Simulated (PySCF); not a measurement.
Gas-phase reaction: B + H = BH

Energies from PySCF (xtb for GFN2), thermal terms from the rigid-rotor harmonic-oscillator model, ideal gas at 1 bar. Table values come from the NASA 1993 polynomials. † marks an energy on the PBE0/def2-TZVP geometry and frequencies; other levels use their own. MP2 and CCSD(T) freeze the core. Open shells (unrestricted): B (multiplicity 2), H (multiplicity 2); the rest are closed-shell singlets. GFN2 has no spin-polarisation term. Spin-orbit splitting is ignored; it lowers the true energy and changes the entropy of B. B3LYP is the form with VWN-RPA correlation. MP2 isn't extrapolated to the basis-set limit. CCSD(T) isn't extrapolated to the basis-set limit. The table's entry may be an old estimate for BH (not checked at source).

| level | ΔH°(298 K), kJ |
|---|---|
| table | -335.3 |
| B3LYP/def2-TZVP† | -340.0 |
| BLYP/def2-TZVP† | … |
| CCSD(T)/def2-SVP† | -329.3 |
| CCSD(T)/def2-TZVPP† | -338.9 |
| GFN2-xTB | -560.0 |
| HF/def2-TZVP† | … |
| MP2/def2-TZVPP† | -325.1 |
| PBE/def2-SVP | … |
| PBE0/def2-TZVP | -326.3 |
| r2SCAN/def2-TZVP† | -321.6 |
| ωB97M-V/def2-TZVP† | … |

Task: What belongs in the gaps?

Result: 
- BLYP/def2-TZVP†, ΔH°(298 K), kJ: -336.8
- HF/def2-TZVP†, ΔH°(298 K), kJ: -247.2
- PBE/def2-SVP, ΔH°(298 K), kJ: -328.4
- ωB97M-V/def2-TZVP†, ΔH°(298 K), kJ: -346.5
